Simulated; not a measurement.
## SrScSiH (built on the sites of a database entry of SrAlSiH): phonons and vibrational spectra

The cell of SrScSiH (built on the sites of a database entry of SrAlSiH) is at rest. What are its phonons? After the zone centre comes a 2×2×2 q mesh on a 12×12×12 k mesh.

Method: DFT LDA, scalar-relativistic, plane waves, PAW.

The structure was built from a prototype and need not be the compound's stable phase.

## (1) The structure

Symmetry: P-6m2, No. 187, hexagonal system. Conventional cell: a = 4.526 Å, b = 4.526 Å, c = 4.361 Å, α = 90.00°, β = 90.00°, γ = 120.00°. Nearest to Sr lie 3 H at 2.61 Å and 6 Sc at 3.40 Å and 6 Si at 3.40 Å. Sc has 2 H at 2.18 Å and 3 Si at 2.61 Å nearest. Si has 3 Sc at 2.61 Å and 6 H at 3.40 Å and 6 Sr at 3.40 Å nearest. Nearest to H lie 2 Sc at 2.18 Å and 3 Sr at 2.61 Å. Farther neighbours are not listed.

## (2) Zone-centre response

The cell comes from relaxations at this level that are not shown. The zone centre comes first: it holds the modes that light can see, as far as symmetry allows. No field response is asked, since the mesh shows no gap.

input.yaml

```yaml
crystal:
  lattice:
    - [4.5258134899, -2.8822e-06, 0.0]
    - [-2.2629042488, 3.9194708961, 0.0]
    - [0.0, 0.0, 4.3612591604]
  atoms:
    - { symbol: Sr, position: [0.0, 0.0, 0.0307499621] }
    - { symbol: Sc, position: [0.6666666667, 0.3333333333, 0.5307506467] }
    - { symbol: Si, position: [0.3333333333, 0.6666666667, 0.5307505735] }
    - { symbol: H, position: [0.6666666667, 0.3333333333, 0.0307488178] }
kpoints:
  mp_grid: { grid: [12, 12, 12] }
hamiltonian:
  xc: lda
scf:
  occupations: { method: methfessel_paxton, width: 0.2 }
output:
  eigenvalues: true
phonons:
  method: dfpt
```

On the command line:

```bash
> dft run input.yaml --threads 8 --pin off --max-ram 14336MiB --backend cpu --events-out ev --progress --plain --runs-dir out
```

Numbers of over 12 decimals in the logs are rounded to 6 here.

The program printed:

```text
Warning: the atoms were moved onto the symmetric positions of the space group found under crystal.symmetry.tolerance 1.0e-5 (fractional; no operation is sought that the atoms, as they stand in a round, miss by more than twice it, and no atom is moved by as much as it), and the run uses the moved positions. Before a round's move an operation carried an atom to 1.03e-5 Å from where it should land, the largest such dist [...]
Warning: crystal.symmetry: narrowed to the stabiliser of the run's FFT grids — unitary ops 12 → 6. A phonons.method: dfpt run fills in the rows of the dynamical matrix that it does not solve by its symmetry operations, which is exact only for operations that map its FFT grids onto themselves: filled in by any other, the frequencies could depend on the order in which like atoms are typed, or, by more than the grids' own error, on where the crystal sits among the grids' points. Excluded: 6 operations. The run can therefore solve more perturbations, solve them on more k-points, or both, and cost more. [rest of the remark cut]
Engine: dft, aarch64-unknown-linux-gnu
Pseudopotentials: kind: paw
Pseudopotential: Sr, paw, valence charge 10, recommended cutoff 420 eV (normal), Sr.paw
Pseudopotential: Sc, paw, valence charge 11, recommended cutoff 420 eV (normal), Sc.paw
Pseudopotential: Si, paw, valence charge 4, recommended cutoff 420 eV (normal), Si.paw
Pseudopotential: H, paw, valence charge 1, recommended cutoff 420 eV (normal), H.paw
Functional definition: SPW92
  exchange = slater_x
  correlation = pw_c
Crystal: 4 atoms, lattice volume = 77.363 Å³
Basis set: ecut = 420 eV, 1521 PW (Γ), exchange–correlation on 64×64×60 points (8 copies of the dense FFT grid, shifted against one another)
Bands: 17, of which v1, the nominal top of the filled ones, is band 13 counted from 1 (12 counted from 0)
Symmetry: 12 space group operations
k-points: 476 of 1728 (irreducible under 2 space group operations, time reversal used)
Non-local potential: Sr, projectors of the file, l = 0: 3, l = 1: 2, l = 2: 2
Non-local potential: Sc, projectors of the file, l = 0: 3, l = 1: 2, l = 2: 3, l = 3: 1
Non-local potential: Si, projectors of the file, l = 0: 2, l = 1: 2, l = 2: 2
Non-local potential: H, projectors of the file, l = 0: 2, l = 1: 1
PAW form: soft (Blöchl's): semilocal exchange-correlation on the pseudo side does not see the compensation charge
PAW frozen core: Sr, regenerated for the run's functional, and the local potential with it (the file was generated under x = pbe(κ = 0.804, μ = 0.219515), c = pbe(β = 0.066725))
PAW frozen core: Sc, regenerated for the run's functional, and the local potential with it (the file was generated under x = pbe(κ = 0.804, μ = 0.219515), c = pbe(β = 0.066725))
PAW frozen core: Si, regenerated for the run's functional, and the local potential with it (the file was generated under x = pbe(κ = 0.804, μ = 0.219515), c = pbe(β = 0.066725))
PAW one-centre angular grid: Sr, 110 points (default); XC on 64 Gauss nodes
PAW one-centre angular grid: Sc, 590 points (default); XC on 64 Gauss nodes
PAW one-centre angular grid: Si, 110 points (default); XC on 64 Gauss nodes
PAW one-centre angular grid: H, 110 points (default); XC on 64 Gauss nodes
Initial density: superposition of atomic densities (neutral atoms: chi_scale 0, normalization atom), corrected by the library's trained network
Initial wavefunctions: pseudopotential atomic-orbital guess
Functional: x = slater, c = lda
SCF iter   1: F=—  HF=-6159.697494 eV  |F-HF|=—  |Δ(HF+E_count)|=         —  Δρ=7.26e-3  dr2=3.41e-2  ethr=1.77e-3  ⟨swp⟩=6.5  Hψ=50611  notcnv=0
preconditioner: auto → Kerker (q_TF=auto, 2.275 Å⁻¹)  [metal: Δε(μ)=0.010 eV  Ē_g=4.600 eV  σ=0.200 eV  W_gap=0.04  n_scr=20 (ndim 8)  ℏωp=13.4 eV  f_vac=0.000  D(μ)=0.32/eV (n_scr^D=0)]
SCF iter   2: F=—  HF=-6159.689634 eV  |F-HF|=—  |Δ(HF+E_count)|=   7.86e-3  S|Δr|=    0.00e0  Δρ=3.69e-3  dr2=8.98e-3  ethr=1.31e-4  ⟨swp⟩=1.8  Hψ=12277  notcnv=0
SCF iter   3: F=—  HF=-6159.686954 eV  |F-HF|=—  |Δ(HF+E_count)|=   2.68e-3  S|Δr|=    0.00e0  Δρ=8.51e-4  dr2=6.95e-4  ethr=3.45e-5  ⟨swp⟩=2.0  Hψ=9184  notcnv=0
SCF iter   4: F=—  HF=-6159.686819 eV  |F-HF|=—  |Δ(HF+E_count)|=   1.34e-4  S|Δr|=    0.00e0  Δρ=3.17e-4  dr2=7.29e-5  ethr=2.67e-6  ⟨swp⟩=2.5  Hψ=12814  notcnv=0
SCF iter   5: F=—  HF=-6159.686811 eV  |F-HF|=—  |Δ(HF+E_count)|=   8.57e-6  S|Δr|=    0.00e0  Δρ=6.12e-5  dr2=5.99e-6  ethr=2.80e-7  ⟨swp⟩=2.3  Hψ=11552  notcnv=0
SCF iter   6: F=—  HF=-6159.686810 eV  |F-HF|=—  |Δ(HF+E_count)|=   1.28e-6  S|Δr|=    0.00e0  Δρ=1.32e-5  dr2=2.45e-7  ethr=2.30e-8  ⟨swp⟩=2.0  Hψ=9990  notcnv=0
SCF iter   7: F=—  HF=-6159.686809 eV  |F-HF|=—  |Δ(HF+E_count)|=   3.32e-7  S|Δr|=    0.00e0  Δρ=4.05e-6  dr2=2.00e-8  ethr=9.41e-10  ⟨swp⟩=2.0  Hψ=10561  notcnv=0
SCF iter   8: F=—  HF=-6159.686809 eV  |F-HF|=—  |Δ(HF+E_count)|=   3.10e-9  S|Δr|=    0.00e0  Δρ=9.29e-7  dr2=1.85e-9  ethr=7.70e-11  ⟨swp⟩=2.0  Hψ=9863  notcnv=0
SCF iter   9: F=—  HF=-6159.686809 eV  |F-HF|=—  |Δ(HF+E_count)|=  4.68e-10  S|Δr|=    0.00e0  Δρ=3.02e-7  dr2=1.31e-10  ethr=7.10e-12  ⟨swp⟩=2.0  Hψ=10839  notcnv=0
SCF iter  10: F=—  HF=-6159.686809 eV  |F-HF|=—  |Δ(HF+E_count)|=  3.00e-11  S|Δr|=    0.00e0  Δρ=9.07e-8  dr2=1.02e-11  ethr=1.00e-12  ⟨swp⟩=2.7  Hψ=13456  notcnv=0
SCF iter  11: F=-6159.686809 eV  HF=-6159.686809 eV  |F-HF|=0.00e0  |Δ(HF+E_count)|=  3.64e-12  S|Δr|=    0.00e0  Δρ=1.84e-8  dr2=3.86e-13  ethr=1.00e-12  ⟨swp⟩=6.0  Hψ=36300  notcnv=0
SCF 1 converged in 11 iterations: F = -6159.686809 eV  dr2 = 3.86e-13
  greatest PAW one-centre occupation: 0.998 electrons in one spin orbital (limit 2), on the Sc atom at site 1 (counted from 0), in its partial waves of l = 0
DFPT response loops at Γ: preconditioner auto → Kerker (q_TF=auto, 2.275 Å⁻¹) (partly filled bands, converged f_vac=0.000); β = 1.00, the filter's whole step (`scf.mixing.beta` (0.50) is not read by the response loops under this deck's `scf.mixing.preconditioner`; to damp them name `kerker` or `kerker_dos`, under which they read `scf.mixing.beta`, and type it under 1.00, their step now; both keys bind the ground state too); Broyden in place of MSR1
SCF converged after 11 iterations
Stability not checked: this state was not tested for a lower state beside it, because cold or Methfessel-Paxton smearing, or corrected tetrahedra, fill the levels in a way that the test cannot read (fill_not_monotonic; see scf.lower_state_search)
Free energy (F): -6159.686809 eV
Harris-Foulkes:  -6159.686809 eV  (|F-HF|=0.00e0)
Internal energy: -6159.690192 eV  (E = F + TS)
E sigma→0 (E₀):  -6159.687655 eV
Entropy (-TS):   0.003383 eV (0.846 meV/atom)
Fermi energy:    8.373726 eV
--- Per-component energies (eV) ---
  E_band       = -257.164534
  E_kinetic    = 561.638498
  E_local      = -1613.470198  (includes V_loc(G=0)·N_el)
  E_nonlocal   = 321.508743
  E_hartree    = 493.735197
  E_xc         = -339.365872
  E_vxc        = -350.327419  (∫ρ·V_xc dr)
  E_paw        = -3993.708780  (= ΣΔE_a)
  E_vpaw       = -163.983467  (= ΣTr[D̂ρ^β])
  E_aug_tail   = -0.001105  (compensation charges beyond the density's cutoff)
  E_ewald      = -1590.710064
  E_core_change = 0.683389  (= ΣΔE_core)
  E_smearing   = 0.003383  (= −TS)
  E_closure    = 0.000000  (closes the sum)
  Σ components = -6159.686809   (vs F -6159.686809, Δ=0.00e0)
--- Band table (eV; the first three rows and the last of 476) ---
  k-point 0: bands = [... 9 lower, 3.7244, 6.6653, 6.6653, 8.6825, 9.5224, 9.5224, 9.8098, 10.4018]
  k-point 1: bands = [... 9 lower, 3.7225, 6.6602, 6.6602, 8.5578, 9.4422, 9.4422, 9.9126, 10.4267]
  k-point 2: bands = [... 9 lower, 3.7005, 6.6477, 6.6477, 8.3049, 9.2249, 9.2249, 10.1916, 10.5340]
  k-point 475: bands = [... 9 lower, 4.3341, 5.9164, 6.2949, 7.1695, 8.4409, 9.0706, 9.7982, 10.0089]
--- Phonons (Γ-DFPT): 8 representative perturbations + reference, on 476 of 1728 k-points (Σ response iterations 24) ---
  ASR residual: 3.126e-5 → 0.000e0 eV/Å²; symmetrization residual: 7.501e-5 eV/Å²
  The last average, over the group as it would stand without the narrowing to the FFT grids, took up to 5.329e-15 eV/Å² of the zone centre's force constants
  ASR residual per site (eV/Å²): 3.13e-5 2.24e-5 8.02e-6 6.86e-6
  Γ frequencies (cm⁻¹): 0.00 0.00 0.00 142.19 157.56 157.56 179.85 326.56 326.56 634.78 634.78 890.37
  non-analytic LO–TO correction: not included (Born effective charges unavailable; polar crystals: no LO–TO splitting at Γ)
```

The job ended after 85 s (8 threads of Arm Neoverse V1, shared host; peak memory 2.2 GiB).

Numbers from this step:

* volume per atom: 19.34 Å³
* gap on the k-mesh: 0 eV
* sum-rule residual before enforcement: 3.13e-5 eV/Å²
* point group: -6m2
* highest optical mode at the zone centre (no LO-TO term): 890.4 cm⁻¹
* lowest optical zone-centre mode: 142.2 cm⁻¹

Patterns of degenerate modes are one choice out of their space. Modes at Γ, with each element's share of the kinetic energy:

| mode | frequency (cm⁻¹) | symmetry | Sr % | Sc % | Si % | H % |
| --- | --- | --- | --- | --- | --- | --- |
| 1 | 0.0 | acoustic | 54 | 28 | 17 | 1 |
| 2 | 0.0 | acoustic | 54 | 28 | 17 | 1 |
| 3 | 0.0 | acoustic | 54 | 28 | 17 | 1 |
| 4 | 142.2 | A2'' | 6 | 13 | 81 | 0 |
| 5 | 157.6 | E' | 46 | 34 | 21 | 0 |
| 6 | 157.6 | E' | 46 | 34 | 21 | 0 |
| 7 | 179.8 | A2'' | 40 | 58 | 2 | 0 |
| 8 | 326.6 | E' | 0 | 39 | 61 | 0 |
| 9 | 326.6 | E' | 0 | 39 | 61 | 0 |
| 10 | 634.8 | E' | 0 | 0 | 1 | 99 |
| 11 | 634.8 | E' | 0 | 0 | 1 | 99 |
| 12 | 890.4 | A2'' | 0 | 1 | 0 | 99 |

Displacements in mode 4 (142.2 cm⁻¹), the largest set to 1:
```
Sr1  0.00  0.00 -0.16
Sc2  0.00  0.00 -0.32
Si3  0.00  0.00  1.00
H4   0.00  0.00 -0.15
```

Displacements in mode 6 (157.6 cm⁻¹), the largest set to 1:
```
Sr1  0.84 -0.10  0.00
Sc2 -1.00  0.12  0.00
Si3 -1.00  0.12  0.00
H4  -0.22  0.03  0.00
```

Before it was imposed, the acoustic sum rule was missed by 3.1e-5 eV/Å². Small misses are needed for a sound result but don't prove that mesh and cutoff are converged. The lowest optical mode is real, 142 cm⁻¹.

(Part 1 of 2 ends here.)

[Logs are printed without paths, hosts, clocks, repeated set-up lines and the standing remarks that a program may print on its own settings, such as how far it seeks lower states.]

[Hosts, paths, dates, database ids (printed as entryN), source tags and the programs' standing remarks are cut or masked in the printed files.]
